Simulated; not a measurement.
Output of an unnamed-code run (abridged):

```
WARN output.stress: scf.convergence.dr2_threshold = 1e-7 eV (the SCF's general default) is looser than the 6e-10 eV advised for a printed stress (1e-10 eV for …
WARN output.stress: scf.exx.energy_threshold = 1e-6 eV is looser than the 6e-8 eV advised for a stress under a hybrid functional (1e-8 eV for each atom of the …
WARN dft: RAYON_NUM_THREADS=1 ignored (pool sized by the plan → 1); use --threads N
Pseudopotentials: kind: paw
Pseudopotential: Si, paw, valence charge 4
Pseudopotential: S, paw, valence charge 6
davidson cushion auto → on  (no smearing: the cushion is to keep the highest requested band from converging to the state above it …
Crystal: 6 atoms, lattice volume = 148.797 Å³
Basis set: ecut = 420 eV, 2921 PW (Γ), exchange–correlation on 90×90×90 points (8 copies of the dense FFT grid, shifted against one another)
Bands: 22, of which v1, the nominal top of the filled ones, is band 16 counted from 1 (15 counted from 0)
Symmetry: 8 space group operations
Space group: Ibam (ITA 72), of the structure as read, at distance tolerance 5.3e-5 Å
k-points: 17 of 64
PAW frozen core: Si, regenerated for the run's functional, and the local potential with it
PAW frozen core: S, regenerated for the run's functional, and the local potential with it
Initial density: superposition of atomic densities (chi_scale 0.1, normalization cell, long waves kept (reshape's long-wave potential 0.02 eV rms))
Initial wavefunctions: pseudopotential atomic-orbital guess
Eigensolver: davidson
Functional: x = pbe(κ = 0.804, μ = 0.2195149727645171), c = pbe(β = 0.06672455060314922), warm-up for x = pbe(κ = 0.804, μ = 0.2195149727645171) + 0.25 (exact − pbe) at short range (hse, ω = 0.20786987370883472 Å⁻¹), c = pbe(β = [...]
   [... inner SCF lines left out ...]
SCF 1 stopped early in 5 iterations: F = -4883.666347 eV  dr2 = 6.76e-5
Functional: x = pbe(κ = 0.804, μ = 0.2195149727645171) + 0.25 (exact − pbe) at short range (hse, ω = 0.20786987370883472 Å⁻¹), c = pbe(β = 0.06672455060314922); HSE06 as pw.x's `hse` composes it (authors' and Libxc's form: `xc: wpbeh`)
Exchange kernel: α = 0.2500, screened, ω = 0.2079 Å⁻¹, Wigner–Seitz truncation, v(0) = 1046.5131 eV·Å³, q-mesh 4×4×4, nearest image of the exchange supercell L = 21.82 Å, pair-density grid 24×24×24, without the augmentation charges, whose exchange [...]
SCF 2 stopped early in 6 iterations: F = -4887.068121 eV  dr2 = 2.74e-7
hybrid outer 1: dexx = +1.002e-2 eV, tail = 5.84e-6 eV
Exchange kernel: α = 0.2500, screened, ω = 0.2079 Å⁻¹, Wigner–Seitz truncation, v(0) = 1046.5131 eV·Å³, q-mesh 4×4×4, nearest image of the exchange supercell L = 21.82 Å, pair-density grid 24×24×24, without the augmentation charges, whose exchange [...]
SCF 3 converged in 3 iterations: F = -4887.068064 eV  dr2 = 3.24e-9
hybrid outer 2: dexx = +1.332e-7 eV, tail = 8.29e-9 eV, Δε = 3.87e-4 eV (about 1.64e-5 eV left of the loop's levels), ΔF = 6.89e-4 eV/Å (tail 1.80e-4)
hybrid SCF converged: 2 outer / 9 inner (+5 warm-up), last move |dexx| = 1.33e-7 eV, tail = 8.29e-9 eV
Stability not checked (fock_operator)
Free energy (F): -4887.068064 eV
Frozen-core exchange: fock
Harris-Foulkes:  -4887.068064 eV  (|F-HF|=9.09e-10)
Internal energy: -4887.068064 eV  (E = F + TS)
E sigma→0 (E₀):  -4887.068064 eV
Fermi energy:    2.101835 eV
--- Per-component energies (eV) ---
  E_band       = -126.024702
  E_kinetic    = 514.740420
  E_local      = -916.518844  (includes V_loc(G=0)·N_el)
  E_nonlocal   = 180.847957
  E_hartree    = 301.925427
  E_xc         = -380.751384
  E_vxc        = -347.139355  (∫ρ·V_xc dr)
  E_exx        = -57.718931  (= α·E_x^exact, valence–valence)
  E_paw        = -3493.509593  (= ΣΔE_a)
  E_vpaw       = -46.368101  (= ΣTr[D̂ρ^β])
  E_aug_tail   = 0.000069  (compensation charges beyond the density's cutoff)
  E_ewald      = -1035.591563
  E_core_change = -0.491627  (= ΣΔE_core)
  E_smearing   = -0.000000  (= −TS)
  E_closure    = 0.000004  (closes the sum)
  Σ components = -4887.068064   (vs F -4887.068064, Δ=0.00e0)
--- Forces (eV/Å), atoms counted from 1 ---
  atom   1  Si     0.00000000     0.00000000    -0.00000000
  atom   2  Si    -0.00000000     0.00000000     0.00000000
  atom   3  S     -0.59046365    -0.56850220    -0.00000000
  atom   4  S      0.59046365     0.56850220     0.00000000
  atom   5  S     -0.59046365     0.56850220    -0.00000000
  atom   6  S      0.59046365    -0.56850220     0.00000000
  max |Σ_I F_I| component: 8.67e-19 eV/Å
--- Stress (GPa, compression-positive) ---
        3.816060      -0.000000      -0.000000
       -0.000000       3.808461       0.000000
       -0.000000       0.000000       5.366145
  P = ⅓ Tr σ = 4.3302 GPa (43.302 kbar)
  The stress holds the Pulay correction. Without it, at fixed plane waves, as pw.x and ABINIT print it: P = 4.3062 GPa
--- Band table (eV; the first three rows and the last of 17) ---
  k-point 0: bands = ["-13.8891", "-12.2684", "-11.1647", "-11.0426", "-5.5611", "-4.0899", "-2.8837", "-2.7118", "-2.4590", "-0.6308", "-0.2480", "-0.1381", "0.4613", "0.7961", "1.1478", "1.5761", "6.9577", "7.7524", "8.0660", "8.3834", "9.1309", "9.5010"]
  k-point 1: bands = ["-13.8316", "-12.2734", "-11.2440", "-11.0881", "-5.5657", "-3.9047", "-2.8406", "-2.8106", "-2.5577", "-0.4345", "-0.2870", "-0.0183", "0.4368", "0.7047", "1.0051", "1.7909", "6.9048", "7.9060", "7.9799", "8.1168", "8.9663", "9.3532"]
  k-point 2: bands = ["-13.9432", "-12.2619", "-11.1108", "-10.9764", "-5.5607", "-4.1961", "-2.7749", "-2.7712", "-2.5254", "-0.5785", "-0.2840", "-0.1252", "0.1449", "1.1961", "1.2420", "1.2587", "7.2545", "7.3197", "8.3118", "8.5581", "8.7507", "9.9831"]
  k-point 16: bands = ["-14.0403", "-11.7965", "-11.2517", "-11.1899", "-6.2907", "-3.6346", "-2.8951", "-1.9293", "-1.7454", "-0.5860", "-0.5401", "-0.4210", "0.0294", "0.1270", "0.9076", "2.0286", "6.7924", "7.2915", "7.9716", "8.5933", "8.7921", "9.6476"]
```

The structure:

```xyz
6
Lattice="-2.8258 4.8270 2.7272 2.8258 -4.8270 2.7272 2.8258 4.8270 -2.7272" Properties=species:S:1:pos:R:3 pbc="T T T"
Si     0.0000     0.0000     4.0908
Si     0.0000     0.0000     1.3636
S      1.6874     3.7144     2.7272
S      1.1385     1.1126     0.0000
S      1.6874     5.9396     0.0000
S      1.1385    -1.1126     2.7272
```

Write an input that gives this output.

Other spellings and defaults could give the same log, and not every line can be read from it. The input that was run (DFT, HSE06, plane waves, PAW files made with PBE):

Input for the unnamed code:
```yaml
# SiS2
crystal:
  lattice:
    - [-2.82582000, 4.82697200, 2.72719100]
    - [2.82582000, -4.82697200, 2.72719100]
    - [2.82582000, 4.82697200, -2.72719100]
  atoms:
    - { symbol: Si, position: [0.75000000, 0.75000000, 0.00000000] }
    - { symbol: Si, position: [0.25000000, 0.25000000, 0.00000000] }
    - { symbol: S, position: [0.88475000, 0.79856000, 0.68331000] }
    - { symbol: S, position: [0.11525000, 0.20144000, 0.31669000] }
    - { symbol: S, position: [0.61525000, 0.29856000, 0.91381000] }
    - { symbol: S, position: [0.38475000, 0.70144000, 0.08619000] }
basis:
  ecutwfc: 420.0
kpoints:
  mp_grid: { grid: [4, 4, 4], shift: [0.5, 0.5, 0.5] }
hamiltonian:
  xc: hse06
  pseudopotentials: { paw: { folder: ./paw }, kind: paw }
scf:
  occupations: { method: fixed }
output:
  forces: true
  eigenvalues: true
  stress: true
```

The starting cell comes from a database of computed structures (which also holds hypothetical and non-ambient phases and stackings), without a prior relaxation at this level. Its lattice was rescaled by a random factor within 2.5 % of one. With a pressure of about 4 GPa the cell is away from its equilibrium volume at this level. The unnamed code's pressure includes its estimate of the finite-basis (Pulay) stress. The shifted mesh does not hold Γ, so a gap read on it misses any band edge there.

The unnamed code is an electronic-structure program.
